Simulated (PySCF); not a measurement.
Gas-phase reaction: GaF3 + 2 GaCl ⇌ 3 GaF + 2 Cl

Method: PySCF energies (xtb for GFN2) plus ideal-gas RRHO corrections (1 bar). † marks an energy on the PBE0/def2-TZVP geometry and frequencies; other levels use their own. 6-31G* has spherical d functions here. Open shells (unrestricted): Cl (multiplicity 2, electronic degeneracy 6); the rest are closed-shell singlets. GFN2 has no spin-polarisation term. Spin-orbit splitting is ignored; it lowers the true energy and changes the entropy of Cl. B3LYP is the form with VWN-RPA correlation. Ga: all electrons, no relativistic terms. The harmonic model lacks anharmonicity and excited electronic states, which grow with temperature; levels with a mode under 35 cm⁻¹ are left out.

ΔH° and ΔS° at 298 K: B3LYP/6-31G* 514 kJ, 245 J/K; BLYP/def2-TZVP† 502 kJ, 247 J/K; GFN2-xTB 333 kJ, 235 J/K.

Problem. With the heat capacities included, give log10 K (1 bar) at 1200, 1400, 1600, 2000, 2500 K from B3LYP/6-31G*, BLYP/def2-TZVP†, GFN2-xTB.

Solution. 
```tsv
T (K)	B3LYP/6-31G*	BLYP/def2-TZVP†	GFN2-xTB
1200	-9.6	-9.0	-2.2
1400	-6.4	-5.8	-0.2
1600	-4.0	-3.5	1.4
2000	-0.7	-0.3	3.5
2500	2.0	2.3	5.2
```
